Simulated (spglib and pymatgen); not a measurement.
Simulated powder pattern, Cu Kα1, λ = 1.54056 Å (kinematic, ideal powder, no thermal factors, no anomalous dispersion; the 14 strongest lines at most, above 1 %, up to 2θ = 90°):

| 2θ (°) | I/Imax (%) |
|---|---|
| 14.24 | 84 |
| 28.71 | 31 |
| 29.32 | 35 |
| 30.50 | 73 |
| 34.85 | 100 |
| 37.82 | 14 |
| 44.93 | 18 |
| 48.95 | 33 |
| 51.25 | 32 |
| 53.47 | 18 |
| 57.74 | 15 |
| 59.80 | 24 |
| 63.47 | 16 |
| 85.84 | 13 |

### Question
Pick the candidate that matches the pattern.
A) KSmO2, R-3m, hexagonal axes (No. 166), a = b = 3.5624 Å, c = 18.6413 Å, α = β = 90.00°, γ = 120.00°
B) SmAgO2, R-3m, hexagonal axes (No. 166), a = b = 3.6337 Å, c = 18.6121 Å, α = β = 90.00°, γ = 120.00°
C) Sm2BiO2, I4/mmm (No. 139), a = b = 3.9529 Å, c = 13.7742 Å, α = β = γ = 90.00°
D) Sm2SO2, P-3m1 (No. 164), a = b = 3.9031 Å, c = 6.7336 Å, α = β = 90.00°, γ = 120.00°

### Answer
A, KSmO2, R-3m, hexagonal axes (No. 166), a = b = 3.5624 Å, c = 18.6413 Å, α = β = 90.00°, γ = 120.00°

Other candidates: Sm2BiO2, DFT-relaxed, Materials Project mp-1068843; SmAgO2, DFT-relaxed, Materials Project mp-753226; Sm2SO2, DFT-relaxed, Materials Project mp-5598.

Coordinates from mp-1178133 of the Materials Project (computed, not measured). (spglib and pymatgen; tolerance 0.01 Å.)
